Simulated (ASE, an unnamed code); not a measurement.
One thermal frame of Li (bcc), cell Li54, begun in the crystal structure [in the CHGNet run: it stayed crystalline; mean temperature 414 K (target 420 K); density 0.54 g/cm³], 420 K, computed in the unnamed code (plane waves, PAW) at several levels on the same positions and k-sampling (one point, (1/4, 1/4, 1/4)); no spin polarisation or spin-orbit coupling.

The frame comes from MD with CHGNet (ASE). The base level is PBE (cutoff 420 eV), whose static pressure on this k-sampling is 0.0 GPa. On the run's last frame a denser k-mesh moved the forces by 0.016 eV/Å rms, the static pressure by -0.02 GPa and the free energy by -10 meV/atom, which is about how far such values are converged. CHGNet's forces on these frames are only 0.81 times the DFT ones, so the atoms are displaced more than DFT's own dynamics would at this temperature. That check is the base level's. Differences between levels on one k-sampling err less than the absolute values. Cutoffs of the other levels: 500 eV for r2SCAN, the files' default (420 eV for most) otherwise. Volume per atom 21.16 Å³.

```json
[
 {"level": "PBE", "static pressure less the base's (GPa)": "0", "rms force change from the base (eV/Å)": "0", "cost": "(base)"},
 {"level": "r2SCAN", "static pressure less the base's (GPa)": "?", "rms force change from the base (eV/Å)": "0.02", "cost": "about 50 core-seconds (a rough figure)"}
]
```

**Question.** Fill in the missing entries.

**Answer.** 
- r2SCAN, static pressure less the base's (GPa): +0.4

The unnamed code is an electronic-structure program.
